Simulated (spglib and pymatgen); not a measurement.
This cell was written in a non-standard basis with a shifted origin.

```xyz
22
Lattice="-4.0933 9.1681 -6.2946 4.5823 -7.3818 15.3950 6.3264 -4.5321 -8.9369" Properties=species:S:1:pos:R:3 pbc="T T T"
Na     0.7292     2.3500    -3.4020
Na     5.0934    -3.4606    -6.3380
Na     3.7213    -0.5081    -5.0330
Na     5.2027    -5.8800     8.1874
Na    -1.8632     5.8989    -3.8660
Na     7.4779    -6.6220     5.5257
Na     5.9540    -3.9857     0.3535
Na     2.5264    -2.3664     7.6647
Na     5.2676    -2.7633    -2.7232
Na     2.3216     0.0037     1.6784
Nb     1.0827    -0.6827     4.6394
Nb     9.3188    -9.6975     6.0015
P      3.6476    -2.2670     0.1109
P      6.3877    -5.5487    -2.1239
P      6.6265    -4.5300     3.1170
P      8.9357    -8.7065     3.8220
P      0.6574     1.3866    -0.4424
P      1.2637     1.6737     4.2309
P      3.3135    -1.5468     4.7662
P      4.6143    -0.5889    -7.7335
Sr     4.4125    -4.3143     5.2254
Sr     2.0566    -0.7579    -2.0304
```

Determine the space group and list the independent atoms.

Monoclinic, point group m, Pearson symbol mS44; the primitive cell holds 22 atoms. Sites, in one of the equivalent choices of origin:

Space group Cc (No. 9); a = 9.301 Å, b = 16.077 Å, c = 7.350 Å, α = γ = 90.00°, β = 90.14°

| atom | site | symmetry | x | y | z |
|---|---|---|---|---|---|
| Na | 4a | 1 | 0.0064 | 0.5329 | 0.1151 |
| Na | 4a | 1 | 0.2031 | 0.7319 | 0.1132 |
| Na | 4a | 1 | 0.4949 | 0.6394 | 0.2795 |
| Na | 4a | 1 | 0.2798 | 0.4313 | 0.2967 |
| Na | 4a | 1 | 0.2185 | 0.0708 | 0.7713 |
| Sr | 4a | 1 | 0.2970 | 0.2355 | 0.1085 |
| Nb | 4a | 1 | 0.4967 | 0.1646 | 0.5026 |
| P | 4a | 1 | 0.0015 | 0.1925 | 0.8973 |
| P | 4a | 1 | 0.2869 | 0.0960 | 0.3924 |
| P | 4a | 1 | 0.2128 | 0.5967 | 0.4051 |
| P | 4a | 1 | 0.0025 | 0.3317 | 0.3284 |

Coordinates from mp-1220783 of the Materials Project (computed, not measured). Worked out with spglib and pymatgen to 0.01 Å.
